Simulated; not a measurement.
# How fast states decay through LuAgTe2

Aim: the decay constants that govern tunnelling through LuAgTe2.

Method: PBE DFT, plane waves, PAW files, in the first sound run; inputs show where later runs differ.

Most raw output is cut from this account.

**1. Set-up**

Symmetry: P3m1, No. 156, trigonal system. Conventional cell: a = 4.387 Å, b = 4.387 Å, c = 7.398 Å, α = 90.00°, β = 90.00°, γ = 120.00°. Nearest to Lu lie 6 Te at 2.99 to 3.09 Å. Ag has 4 Te at 2.73 to 2.85 Å nearest. Te has 3 Ag at 2.85 Å and 3 Lu at 3.09 Å nearest. Nearest to Te lie 1 Ag at 2.73 Å and 3 Lu at 2.99 Å. Farther neighbours and most contacts between anions are not listed.

**2. Band edges**

The energy window and the wavevectors of the next steps follow from the band edges, so these are searched first, off the mesh as well.

Contents of input.yaml:

```yaml
crystal:
  lattice:
    - [4.3874747677, 0.0, 0.0]
    - [-2.1937373838, 3.7996646073, 0.0]
    - [0.0, 0.0, 7.39787101]
  atoms:
    - { symbol: Lu, position: [0.0, 0.0, 0.5881085] }
    - { symbol: Ag, position: [0.3333333333, 0.6666666667, 0.00419995] }
    - { symbol: Te, position: [0.6666666667, 0.3333333333, 0.8271619] }
    - { symbol: Te, position: [0.3333333333, 0.6666666667, 0.37293064] }
kpoints:
  mp_grid: { grid: [6, 6, 3] }
  band_path: { path: [VBM, CBM], npoints: 30 }
scf:
  occupations: { method: fixed }
hamiltonian:
  xc: pbe
output:
  eigenvalues: true
```

On the command line:

```sh
$ dft run input.yaml --threads 2 --pin off --max-ram 4096MiB --backend cpu --events-out ev --progress --plain --runs-dir out
```

It took 97 s on 2 threads of Arm Neoverse N1, shared host; peak memory 0.42 GiB.

This step gave:

| Item | Value |
| --- | --- |
| free energy | -36286.1814 eV |
| Fermi energy | 9.851 eV |
| gap on the k-mesh | 1.092 eV |
| gap on path | 1.058 eV, by band count; negative where bands overlap |
| direct gap on path | 1.562 eV |
| edge places on path | 0, 0.7998 1/A along the path |

The electronic bands at the labelled points (eV, zero at the Fermi level (highest filled level under fixed occupations); v1 is the highest filled band, c1 the lowest empty one):

```csv
point,v4,v3,v2,v1,c1,c2,c3,c4
VBM,-1.89,-0.24,0.00,0.00,1.56,1.87,2.01,2.01
halfway,-2.14,-1.89,-0.58,-0.43,1.51,2.16,2.69,3.17
CBM,-2.10,-2.01,-1.10,-1.04,1.06,1.92,3.09,3.22
```

The searched edges give 1.06 eV, under the 1.09 eV of the mesh, which misses an edge.

**3. Decaying states in the gap**

This step: PBE DFT, plane waves, PAW files; complex bands by layer matching along the plane's normal.

The same crystal is laid in a cell whose first two vectors span the (001) plane (indices of the standard conventional cell, whose axes can be ordered otherwise than in the bulk input). At fixed energy and wavevector in the plane the solver finds all kz, real and complex. A few wavevectors are listed, (0, 0), (0.4401, 0) and (0.5, 0) in units of the plane's reciprocal vectors; the slowest state needn't be among them.

Contents of input.yaml:

```yaml
crystal:
  lattice:
    - [4.3874747677, 0.0, 0.0]
    - [2.1937373838, 3.7996646073, 0.0]
    - [0.0, 0.0, 7.39787101]
  atoms:
    - { symbol: Lu, position: [0.0, 0.0, 0.5881085] }
    - { symbol: Ag, position: [0.6666666667, 0.6666666667, 0.00419995] }
    - { symbol: Te, position: [0.3333333333, 0.3333333333, 0.8271619] }
    - { symbol: Te, position: [0.6666666667, 0.6666666667, 0.37293064] }
kpoints:
  mp_grid: { grid: [6, 6, 3] }
scf:
  occupations: { method: fixed }
hamiltonian:
  xc: pbe
output:
  eigenvalues: true
  transmission:
    leads: [[0, 0]]
    kpoints: [[0.0, 0.0], [0.4401, 0.0], [0.5, 0.0]]
    e_range: [-1.0, 2.06]
    de: 0.06
```

The job ended after 66 s (2 threads; peak memory 0.52 GiB).

Numbers from this step:

```
level to which the leads are filled                       : 0.5460 eV from the Fermi level
decay constant at the filling level, zone centre          : 0.1127 Å⁻¹
decay constant at the filling level, slowest listed point : 0.1127 Å⁻¹
```

K parallel (0, 0); values up to 1.5 1/Å, a degenerate pair printed once or twice; energies at which all values exceed this have no row. Im kz of the slowest decaying states against energy, zero at the highest filled level on the SCF mesh:

```csv
energy (eV),decay 1 (Å⁻¹),decay 2 (Å⁻¹),decay 3 (Å⁻¹),decay 4 (Å⁻¹)
-1.00,0.230,0.899,0.925,0.983
-0.82,0.216,0.879,0.915,0.980
-0.70,0.197,0.865,0.909,0.977
-0.52,0.144,0.843,0.899,0.973
-0.40,0.0608,0.828,0.892,0.970
-0.22,0.0243,0.806,0.881,0.965
-0.10,0.0608,0.790,0.874,0.961
0.02,0.0642,0.0796,0.773,0.866
0.08,0.0866,0.125,0.765,0.862
0.20,0.0973,0.190,0.748,0.854
0.38,0.108,0.248,0.721,0.842
0.56,0.113,0.287,0.692,0.828
0.68,0.114,0.308,0.671,0.819
0.86,0.111,0.333,0.637,0.804
0.98,0.107,0.347,0.613,0.793
1.16,0.0969,0.366,0.570,0.776
1.28,0.0857,0.378,0.537,0.764
1.46,0.0567,0.400,0.473,0.744
1.58,0.413,0.423,0.729,1.28
1.76,0.221,0.514,0.704,0.725
1.88,0.246,0.386,0.666,0.684
2.06,0.185,0.423,0.647,0.743
```

K parallel (0, 0). Re kz of states that move upwards against energy, zero at the highest filled level on the SCF mesh:

```csv
energy (eV),channel 1 (Å⁻¹),channel 2 (Å⁻¹),channel 3 (Å⁻¹)
-1.00,-0.178,-,-
-0.88,-0.159,-,-
-0.76,-0.139,-,-
-0.70,-0.129,-,-
-0.58,-0.108,-,-
-0.46,-0.0840,-,-
-0.34,-0.342,-0.342,-0.0547
-0.28,-0.286,-0.286,-0.0337
-0.16,-0.197,-0.197,-
-0.04,-0.0927,-0.0927,-
0.02,-,-,-
0.08,-,-,-
0.14,-,-,-
0.26,-,-,-
0.38,-,-,-
0.50,-,-,-
0.56,-,-,-
0.68,-,-,-
0.80,-,-,-
0.92,-,-,-
0.98,-,-,-
1.10,-,-,-
1.22,-,-,-
1.34,-,-,-
1.40,-,-,-
1.52,-,-,-
1.64,0.0579,-,-
1.76,0.136,-,-
1.82,0.330,-,-
1.94,0.0741,-,-
2.06,0.109,-,-
```

K parallel (0.4401, 0); values up to 1.5 1/Å, a degenerate pair printed once or twice; energies at which all values exceed this have no row. Table of Im kz of the slowest decaying states by energy, zero at the highest filled level on the SCF mesh:

```csv
energy (eV),decay 1 (Å⁻¹),decay 2 (Å⁻¹),decay 3 (Å⁻¹),decay 4 (Å⁻¹)
-1.00,0.0847,0.103,0.306,0.763
-0.82,0.136,0.226,0.323,0.760
-0.70,0.158,0.273,0.332,0.758
-0.52,0.181,0.323,0.343,0.756
-0.40,0.192,0.348,0.349,0.756
-0.22,0.204,0.354,0.379,0.758
-0.10,0.209,0.357,0.395,0.762
0.02,0.213,0.358,0.409,0.769
0.08,0.214,0.358,0.415,0.775
0.20,0.216,0.358,0.426,0.795
0.38,0.215,0.354,0.438,0.867
0.56,0.210,0.347,0.447,0.823
0.68,0.204,0.340,0.451,0.777
0.86,0.184,0.322,0.456,0.678
0.98,0.145,0.302,0.457,0.585
1.16,0.236,0.457,0.486,0.907
1.28,0.207,0.221,0.456,0.486
1.46,0.176,0.272,0.453,0.487
1.58,0.155,0.279,0.449,0.486
1.76,0.111,0.273,0.442,0.483
1.88,0.0575,0.263,0.436,0.479
2.06,0.241,0.425,0.473,0.883
```

K parallel (0.5, 0); values up to 1.5 1/Å, a degenerate pair printed once or twice; energies at which all values exceed this have no row. Im kz of the slowest decaying states against energy, zero at the highest filled level on the SCF mesh:

```csv
energy (eV),decay 1 (Å⁻¹),decay 2 (Å⁻¹),decay 3 (Å⁻¹),decay 4 (Å⁻¹)
-1.000,0.110,0.125,0.309,0.745
-0.820,0.157,0.238,0.323,0.741
-0.580,0.194,0.317,0.336,0.736
-0.400,0.212,0.343,0.357,0.734
-0.220,0.224,0.348,0.387,0.734
0.020,0.234,0.353,0.416,0.743
0.200,0.236,0.355,0.433,0.764
0.380,0.234,0.356,0.445,0.863
0.620,0.222,0.358,0.456,0.805
0.800,0.202,0.362,0.461,0.753
0.980,0.150,0.374,0.464,0.495
1.220,0.237,0.421,0.463,0.900
1.400,0.239,0.456,0.461,0.907
1.580,0.220,0.455,0.471,0.904
1.820,0.145,0.200,0.445,0.476
2.000,0.214,0.435,0.473,0.877
```

At the listed wavevectors the last open channel is at -0.04 eV and the next at +1.10 eV on the grid. At +0.56 eV, the grid energy nearest the filling level (the middle of the gap on the SCF mesh), the slowest state at the listed wavevectors decays with κ = 0.113 Å⁻¹, its amplitude falling by e over 8.9 Å. Through 1 nm of this crystal that state's transmission falls by exp(−2 × 0.113 Å⁻¹ × 10 Å) = 0.10.

**4. Decay over the two-dimensional zone**

The listed points could miss the slowest state, so one energy near mid-gap is solved on a mesh of 12×12.

input.yaml: that of step 3 with these lines changed.

```diff
@@ -18,6 +18,2 @@
   eigenvalues: true
-  transmission:
-    leads: [[0, 0]]
-    kpoints: [[0.0, 0.0], [0.4401, 0.0], [0.5, 0.0]]
-    e_range: [-1.0, 2.06]
-    de: 0.06
+  transmission: { leads: [[0, 0]], kmesh: [12, 12], e_range: [0.53, 0.54], de: 0.05 }
```

Wall time 36 s (2 threads); peak memory 0.59 GiB; 66 s of CPU time.

Numbers from this step:

```
least decay constant on the mesh : 0.1122 Å⁻¹
```

Slowest decay constant (1/Å; 0 where a channel is open) over k1 and k2. At 0.5300 eV from the Fermi level.

Ten even steps from '0' (0.112) to '9' (0.309):
```
567765458854
777775469645
977986455468
767895222598
555652002565
544420002444
556520025655
789522259876
986455468977
754696457777
545885456776
557975557975
```
Columns: k1 (b1) from -0.5 to 0.417; rows upwards: k2 (b2) from -0.5 to 0.417.

The least value on the mesh is 0.112 Å⁻¹ at +0.53 eV. At that energy the listed points give about 0.112 Å⁻¹ by interpolation, so the mesh holds no clearly slower state.

**5. Band edges under strain, strain -0.03**

This step: PBE DFT, plane waves, PAW files.

The edges again under strain -0.03, with the ions at fixed fractions.

input.yaml: that of step 4 with these lines changed.

```diff
@@ -4,3 +4,3 @@
     - [2.1937373838, 3.7996646073, 0.0]
-    - [0.0, 0.0, 7.39787101]
+    - [0.0, 0.0, 7.1759348797]
   atoms:
@@ -12,2 +12,3 @@
   mp_grid: { grid: [6, 6, 3] }
+  band_path: { path: [VBM, CBM], npoints: 30 }
 scf:
@@ -18,2 +19 @@
   eigenvalues: true
-  transmission: { leads: [[0, 0]], kmesh: [12, 12], e_range: [0.53, 0.54], de: 0.05 }
```

Wall time 92 s (2 threads); peak memory 0.41 GiB; 2.9 min of CPU time.

Numbers from this step:

```yaml
free_energy: -36286.1246 eV
fermi_energy: 10.30 eV
gap_on_the_k_mesh: 1.097 eV
gap_on_path: 1.066 eV, by band count; negative where bands overlap
direct_gap_on_path: 1.661 eV
edge_places_on_path: 0, 0.7906 1/A along the path
```

Electronic bands along the path, in eV, zero at the Fermi level (highest filled level under fixed occupations); v1 is the highest filled band, c1 the lowest empty one:

```csv
point,v4,v3,v2,v1,c1,c2,c3,c4
VBM,-2.04,-0.12,0.00,0.00,1.66,1.97,1.97,1.97
halfway,-2.15,-2.04,-0.59,-0.32,1.52,2.24,2.65,3.21
CBM,-2.14,-2.13,-1.08,-1.00,1.07,2.02,3.15,3.18
```

The searched edges give 1.07 eV, under the 1.10 eV of the mesh, which misses an edge.

**6. Complex bands under strain, strain -0.03**

This step: PBE DFT, plane waves, PAW files; complex bands by layer matching along the plane's normal.

The complex bands of the strained cell.

input.yaml: that of step 5 with these lines changed.

```diff
@@ -12,3 +12,2 @@
   mp_grid: { grid: [6, 6, 3] }
-  band_path: { path: [VBM, CBM], npoints: 30 }
 scf:
@@ -19 +18,6 @@
   eigenvalues: true
+  transmission:
+    leads: [[0, 0]]
+    kpoints: [[0.0, 0.0], [0.4349, 0.0]]
+    e_range: [-1.0, 2.07]
+    de: 0.06
```

It took 44 s on 2 threads; peak memory 0.5 GiB.

Numbers from this step:

```yaml
level_to_which_the_leads_are_filled: 0.5485 eV from the Fermi level
decay_constant_at_the_filling_level_zone_centre: 0.1162 Å⁻¹
decay_constant_at_the_filling_level_slowest_listed_point: 0.1162 Å⁻¹
```

K parallel (0, 0); values up to 1.5 1/Å, a degenerate pair printed once or twice; energies at which all values exceed this have no row. The Im kz of the slowest decaying states by energy, zero at the highest filled level on the SCF mesh:

```csv
energy (eV),decay 1 (Å⁻¹),decay 2 (Å⁻¹),decay 3 (Å⁻¹),decay 4 (Å⁻¹)
-1.00,0.220,0.880,0.895,0.971
-0.82,0.200,0.860,0.885,0.968
-0.70,0.176,0.846,0.879,0.966
-0.52,0.107,0.824,0.869,0.962
-0.40,0.809,0.862,0.959,-
-0.22,0.787,0.851,0.955,-
-0.10,0.0271,0.771,0.843,0.952
0.02,0.0616,0.064,0.754,0.835
0.08,0.0748,0.121,0.746,0.831
0.20,0.0909,0.184,0.729,0.823
0.38,0.107,0.241,0.702,0.809
0.56,0.116,0.281,0.672,0.796
0.68,0.120,0.301,0.652,0.786
0.86,0.122,0.327,0.618,0.770
0.98,0.120,0.342,0.593,0.759
1.16,0.115,0.363,0.550,0.741
1.28,0.108,0.377,0.515,0.728
1.46,0.0903,0.405,0.450,0.706
1.58,0.0667,0.386,0.436,0.690
1.76,0.177,0.531,0.562,0.661
1.88,0.0700,0.214,0.268,0.636
2.06,0.209,0.447,0.579,0.713
```

K parallel (0.4349, 0); values up to 1.5 1/Å, a degenerate pair printed once or twice; energies at which all values exceed this have no row. Im kz of the slowest decaying states against energy, zero at the highest filled level on the SCF mesh:

```csv
energy (eV),decay 1 (Å⁻¹),decay 2 (Å⁻¹),decay 3 (Å⁻¹),decay 4 (Å⁻¹)
-1.00,0.142,0.299,0.763,1.23
-0.82,0.109,0.243,0.317,0.762
-0.70,0.136,0.285,0.326,0.762
-0.52,0.165,0.332,0.337,0.764
-0.40,0.178,0.343,0.356,0.767
-0.22,0.193,0.350,0.384,0.778
-0.10,0.200,0.352,0.400,0.790
0.02,0.206,0.354,0.413,0.813
0.08,0.208,0.354,0.419,0.832
0.20,0.211,0.353,0.428,0.865
0.38,0.213,0.349,0.440,0.843
0.56,0.211,0.340,0.449,0.778
0.68,0.207,0.331,0.453,0.725
0.86,0.194,0.308,0.457,0.614
0.98,0.163,0.283,0.458,0.528
1.16,0.225,0.448,0.458,0.897
1.28,0.204,0.214,0.452,0.456
1.46,0.182,0.273,0.453,0.454
1.58,0.165,0.284,0.449,0.453
1.76,0.132,0.285,0.441,0.448
1.88,0.100,0.279,0.435,0.443
2.06,0.261,0.423,0.436,0.853
```

At the listed wavevectors the last open channel is at -0.04 eV and the next at +1.10 eV on the grid. At +0.56 eV, the grid energy nearest the filling level (the middle of the gap on the SCF mesh), the slowest state at the listed wavevectors decays with κ = 0.116 Å⁻¹, its amplitude falling by e over 8.6 Å; the first such run, plane (001), gave 0.113 Å⁻¹ over as many of its listed wavevectors.

**7. Band edges under strain, strain 0.03**

This step: PBE DFT, plane waves, PAW files.

The edges again under strain +0.03, with the ions at fixed fractions.

input.yaml: that of step 6 with these lines changed.

```diff
@@ -4,3 +4,3 @@
     - [2.1937373838, 3.7996646073, 0.0]
-    - [0.0, 0.0, 7.1759348797]
+    - [0.0, 0.0, 7.6198071403]
   atoms:
@@ -12,2 +12,3 @@
   mp_grid: { grid: [6, 6, 3] }
+  band_path: { path: [VBM, CBM], npoints: 30 }
 scf:
@@ -18,6 +19 @@
   eigenvalues: true
-  transmission:
-    leads: [[0, 0]]
-    kpoints: [[0.0, 0.0], [0.4349, 0.0]]
-    e_range: [-1.0, 2.07]
-    de: 0.06
```

Elapsed: 1.7 min, on 2 threads; peak memory 0.42 GiB; 3.4 min of CPU time.

Numbers from this step:

```
free energy         : -36286.1737 eV
Fermi energy        : 9.431 eV
gap on the k-mesh   : 1.083 eV
gap on path         : 1.044 eV, by band count; negative where bands overlap
direct gap on path  : 1.383 eV
edge places on path : 0, 0.8072 1/A along the path
```

The electronic bands at the labelled points (eV, zero at the Fermi level (highest filled level under fixed occupations); v1 is the highest filled band, c1 the lowest empty one):

```csv
point,v4,v3,v2,v1,c1,c2,c3,c4
VBM,-1.75,-0.37,0.00,0.00,1.38,1.85,2.04,2.04
halfway,-2.13,-1.76,-0.58,-0.54,1.49,2.07,2.71,3.12
CBM,-2.09,-1.90,-1.19,-1.01,1.04,1.81,3.02,3.26
```

The searched edges give 1.04 eV, under the 1.08 eV of the mesh, which misses an edge.

**8. Complex bands under strain, strain 0.03**

This step: PBE DFT, plane waves, PAW files; complex bands by layer matching along the plane's normal.

input.yaml: that of step 7 with these lines changed.

```diff
@@ -12,3 +12,2 @@
   mp_grid: { grid: [6, 6, 3] }
-  band_path: { path: [VBM, CBM], npoints: 30 }
 scf:
@@ -19 +18,6 @@
   eigenvalues: true
+  transmission:
+    leads: [[0, 0]]
+    kpoints: [[0.0, 0.0], [0.4453, 0.0]]
+    e_range: [-1.0, 2.04]
+    de: 0.06
```

Elapsed: 49 s, on 2 threads; peak memory 0.49 GiB; 73 s of CPU time.

Numbers from this step:

| Quantity | Value |
| --- | --- |
| level to which the leads are filled | 0.5414 eV from the Fermi level |
| decay constant at the filling level, zone centre | 0.1072 Å⁻¹ |
| decay constant at the filling level, slowest listed point | 0.1072 Å⁻¹ |

K parallel (0, 0); values up to 1.5 1/Å, a degenerate pair printed once or twice; energies at which all values exceed this have no row. Table of Im kz of the slowest decaying states by energy, zero at the highest filled level on the SCF mesh:

```csv
energy (eV),decay 1 (Å⁻¹),decay 2 (Å⁻¹),decay 3 (Å⁻¹),decay 4 (Å⁻¹)
-1.00,0.237,0.915,0.954,0.997
-0.88,0.234,0.902,0.948,0.994
-0.76,0.223,0.888,0.942,0.992
-0.64,0.204,0.874,0.935,0.989
-0.52,0.172,0.860,0.929,0.985
-0.40,0.115,0.845,0.922,0.982
-0.28,0.0474,0.830,0.915,0.978
-0.16,0.0700,0.814,0.908,0.974
-0.04,0.0843,0.798,0.901,0.970
0.02,0.0670,0.0896,0.790,0.897
0.08,0.0941,0.130,0.782,0.893
0.20,0.101,0.197,0.765,0.885
0.32,0.105,0.239,0.747,0.877
0.44,0.107,0.270,0.728,0.868
0.56,0.107,0.294,0.709,0.860
0.68,0.105,0.314,0.688,0.850
0.80,0.101,0.331,0.666,0.841
0.92,0.0950,0.346,0.643,0.831
1.04,0.0858,0.358,0.617,0.821
1.16,0.0724,0.370,0.588,0.810
1.28,0.0514,0.381,0.555,0.798
1.40,0.392,0.516,0.786,0.938
1.52,0.406,0.467,0.773,0.955
1.64,0.397,0.428,0.759,1.02
1.76,0.264,0.475,0.744,0.989
1.88,0.232,0.553,0.644,0.727
2.00,0.0460,0.377,0.708,0.757
```

K parallel (0, 0). Table of Re kz of states that move upwards by energy, zero at the highest filled level on the SCF mesh:

```csv
energy (eV),channel 1 (Å⁻¹),channel 2 (Å⁻¹)
-1.00,-0.155,-
-0.94,-0.145,-
-0.82,-0.125,-
-0.76,-0.115,-
-0.70,-0.104,-
-0.58,-0.0804,-
-0.52,-0.0670,-
-0.46,-0.0512,-
-0.34,-,-
-0.28,-0.317,-0.317
-0.16,-0.210,-0.210
-0.10,-0.159,-0.159
-0.04,-0.0973,-0.0973
0.02,-,-
0.08,-,-
0.14,-,-
0.20,-,-
0.32,-,-
0.38,-,-
0.44,-,-
0.56,-,-
0.62,-,-
0.68,-,-
0.80,-,-
0.86,-,-
0.92,-,-
1.04,-,-
1.10,-,-
1.16,-,-
1.28,-,-
1.34,-,-
1.46,0.0481,-
1.52,0.0659,-
1.58,0.0818,-
1.70,0.116,-
1.76,0.148,-
1.82,0.270,-
1.94,0.107,-
2.00,0.124,-
```

K parallel (0.4453, 0); values up to 1.5 1/Å, a degenerate pair printed once or twice; energies at which all values exceed this have no row. Table of Im kz of the slowest decaying states by energy, zero at the highest filled level on the SCF mesh:

```csv
energy (eV),decay 1 (Å⁻¹),decay 2 (Å⁻¹),decay 3 (Å⁻¹),decay 4 (Å⁻¹)
-1.00,0.0297,0.119,0.313,0.767
-0.88,0.147,0.174,0.324,0.764
-0.70,0.175,0.261,0.337,0.759
-0.52,0.194,0.315,0.347,0.755
-0.40,0.203,0.342,0.352,0.753
-0.28,0.210,0.356,0.364,0.751
-0.10,0.217,0.360,0.391,0.750
0.02,0.219,0.361,0.405,0.751
0.08,0.219,0.361,0.412,0.753
0.20,0.219,0.361,0.423,0.759
0.32,0.217,0.359,0.432,0.771
0.50,0.211,0.355,0.442,0.834
0.68,0.199,0.347,0.450,0.816
0.80,0.184,0.339,0.453,0.765
0.92,0.154,0.327,0.455,0.692
1.10,0.279,0.456,0.546,0.901
1.28,0.207,0.228,0.455,0.519
1.40,0.181,0.263,0.453,0.520
1.52,0.155,0.271,0.450,0.521
1.70,0.0997,0.264,0.444,0.519
1.88,0.247,0.436,0.514,0.923
2.00,0.233,0.429,0.510,0.914
```

At the listed wavevectors the last open channel is at -0.04 eV and the next at +1.10 eV on the grid. At +0.56 eV, the grid energy nearest the filling level (the middle of the gap on the SCF mesh), the slowest state at the listed wavevectors decays with κ = 0.107 Å⁻¹, its amplitude falling by e over 9.3 Å; the first such run, plane (001), gave 0.113 Å⁻¹ over as many of its listed wavevectors.

**9. Summary of results**

* band gap: 1.06 eV
* least decay constant at mid-gap, normal to (001): 0.113 Å⁻¹
* least decay constant on a mesh, normal to (001): 0.112 Å⁻¹
* least decay constant, strain -0.03: 0.116 Å⁻¹
* least decay constant, strain +0.03: 0.107 Å⁻¹

**Reading.** With PBE, the slowest decay at the wavevectors tried is κ = 0.113 Å⁻¹, normal to (001). Through such a film the transmission near mid-gap falls as exp(−2κd), a factor of ten every 10 Å. A free electron under a barrier of half the gap would need a mass of 0.091 mₑ to decay at this rate. A semilocal functional narrows gaps, while spin-orbit coupling, left out here, narrows them in compounds of heavy elements, so the error in κ can go either way.

[Logs are printed without paths, hosts, clocks, repeated set-up lines and the standing remarks that a program may print on its own settings, such as how far it seeks lower states.]

[Hosts, paths, dates, database ids (printed as entryN), source tags and the programs' standing remarks are cut or masked in the printed files.]
